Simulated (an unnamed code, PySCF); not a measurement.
Process, species as SMILES: O=CC=O → O=[C]C=O + H atom (the C-H bond at the site shown breaks; other sites are not compared here)
Geometries: B3LYP-D3(BJ)/def2-TZVP minima from the unnamed code, one conformer each, not searched for the lowest. Unstable Hartree-Fock reference: O=CC=O.

Property: bond dissociation energy (enthalpy at 298 K, with B3LYP-D3(BJ) rigid-rotor harmonic-oscillator terms from PySCF), in kcal/mol. Correlated levels leave the core frozen unless marked. Open shells are spin-unrestricted. No spin-orbit coupling. No relativistic terms. CBS(X,Y): correlation extrapolated as X^-3; Hartree-Fock from the larger set. The bracket is a focal-point correction in the basis named.

```
level                                                                 program  bond dissociation energy (kcal/mol)  minus last row
-------------------------------------------------------------  --------------  -----------------------------------  --------------
HF/cc-pVDZ                                                            unnamed                                 68.0           -21.1
PBE0-D4/def2-TZVP                                             unnamed + dftd4                                 79.1           -10.0
PBE0/def2-QZVPP                                                       unnamed                                 79.0           -10.1
TPSSh-D4/def2-TZVPD                                             PySCF + dftd4                                 80.5            -8.6
r2SCANh-D4/def2-TZVPD                                         unnamed + dftd4                                 77.7           -11.4
LC-wPBE-D3(BJ)/def2-TZVPD                                     unnamed + dftd3                                 81.3            -7.8
B2PLYP/def2-TZVPD                                                     unnamed                                 82.5            -6.6
MP2/aug-cc-pVDZ                                                       unnamed                                 89.6             0.5
RI-MP2/aug-cc-pVTZ                                                    unnamed                                 91.8             2.7
RI-MP2/CBS(aug-cc-pVTZ,aug-cc-pVQZ)                                   unnamed                                 93.2             4.1
SCS-MP2/cc-pVDZ                                                       unnamed                                 92.4             3.3
CCSD/6-31G                                                            unnamed                                 82.3            -6.8
CCSD/6-31G*                                                           unnamed                                 83.7            -5.4
CCSD(T)/cc-pVTZ                                                       unnamed                                 87.8            -1.3
RI-MP2/CBS(aug-cc-pVTZ,aug-cc-pVQZ)+[CCSD(T)-MP2]/aug-cc-pVTZ         unnamed                                 89.1             0.0
```
